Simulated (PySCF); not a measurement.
Gas-phase reaction: 2 SnH4 + 2 Cl ⇌ 2 SnHCl + 3 H2

Method: PySCF energies (xtb for GFN2) plus ideal-gas RRHO corrections (1 bar). † marks an energy on the PBE0/def2-TZVP geometry and frequencies; other levels use their own. MP2 freezes the core. Open shells (unrestricted): Cl (multiplicity 2, electronic degeneracy 6); the rest are closed-shell singlets. GFN2 has no spin-polarisation term. Spin-orbit splitting is ignored; it lowers the true energy and changes the entropy of Cl. B3LYP is the form with VWN-RPA correlation. Sn: scalar-relativistic def2 core potential, no spin-orbit coupling. SnHCl: computed as isolated molecules; such fragments, hydroxides, amides, oligomers or adducts are transient or little studied in the gas. MP2 isn't extrapolated to the basis-set limit; its ΔH°(298 K) is -426.5 kJ in def2-SVP and -516.4 kJ in def2-TZVPP. The harmonic model lacks anharmonicity and excited electronic states, which grow with temperature; levels with a mode under 35 cm⁻¹ are left out.

```csv
level,"ΔE electronic, kJ","ΔH°(298 K), kJ","ΔS°(298 K), J/K","ΔG°(2500 K), kJ"
B3LYP/def2-TZVP†,-511,-523,146,-881
BLYP/def2-TZVP†,-550,-562,146,-921
GFN2-xTB,-639,-666,154,-1057
M06-2X/def2-TZVP†,-537,-549,146,-908
MP2/def2-SVP†,-415,-427,146,-785
MP2/def2-TZVPP†,-504,-516,146,-875
PBE/def2-TZVP†,-529,-541,146,-900
PBE0/def2-SVP†,-451,-463,146,-821
ωB97X-V/def2-TZVP†,-463,-475,146,-833
```
ΔH° is lowest at GFN2-xTB and highest at MP2/def2-SVP†. No reference value is set beside these.
